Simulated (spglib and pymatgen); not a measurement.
Space group P6₃/mmc (No. 194); a = 4.710 Å, b = 4.710 Å, c = 7.709 Å, α = 90.00°, β = 90.00°, γ = 120.00°

```
atom  site  symmetry       x       y       z
----  ----  --------  ------  ------  ------
Nd      2a      -3m.  0.0000  0.0000  0.0000
Zn      2d      -6m2  0.6667  0.3333  0.2500
Tl      2c      -6m2  0.3333  0.6667  0.2500
```

In the conventional cell, repeated periodically, the Zn atom at (0.6667, 0.3333, 0.2500) of the first cell is replaced by Sc; no atom relaxes.

Q: Give the symmetry of the changed crystal and its independent sites.

A: Hexagonal, point group -6m2 (order 12, from 24), Pearson symbol hP6. Geometry alone; nothing is said of energy. Sites in one of the equivalent settings:

Space group P-6m2 (No. 187); a = 4.7102 Å, b = 4.7102 Å, c = 7.7094 Å, α = 90.00°, β = 90.00°, γ = 120.00°

```tsv
atom	site	symmetry	x	y	z
Nd	2g	3m.	0.0000	0.0000	0.2500
Zn	1d	-6m2	0.3333	0.6667	0.5000
Sc	1e	-6m2	0.6667	0.3333	0.0000
Tl	1c	-6m2	0.3333	0.6667	0.0000
Tl	1f	-6m2	0.6667	0.3333	0.5000
```

Coordinates from mp-1018821 of the Materials Project (computed, not measured). Worked out with spglib and pymatgen to 0.01 Å.
